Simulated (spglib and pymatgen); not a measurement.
Tb3InS6: orthorhombic, a = 13.4708 Å, b = 16.6584 Å, c = 3.8776 Å, α = 90.00°, β = 90.00°, γ = 90.00°.

Question: Compute d for (2 1 -1) and (-1 3 -2) and their interplanar angle.

Answer: d(2 1 -1) = 3.294 Å, d(-1 3 -2) = 1.814 Å, angle between normals 37.5°; both lie in the zone [157].

Question: Compute d for (013) and (-2 2 1) and their interplanar angle.

Answer: d(013) = 1.289 Å, d(-2 2 1) = 3.116 Å, angle between normals 33.9°; both lie in the zone [-5 -6 2].

Question: Give the spacings of the planes (2 -1 1) and (032) and the angle between them.

Answer: d(2 -1 1) = 3.294 Å, d(032) = 1.830 Å, angle between normals 42.5°; both lie in the zone [-5 -4 6].

Structure: Materials Project mp-1204721, relaxed with DFT. Worked out with spglib and pymatgen to 0.01 Å.
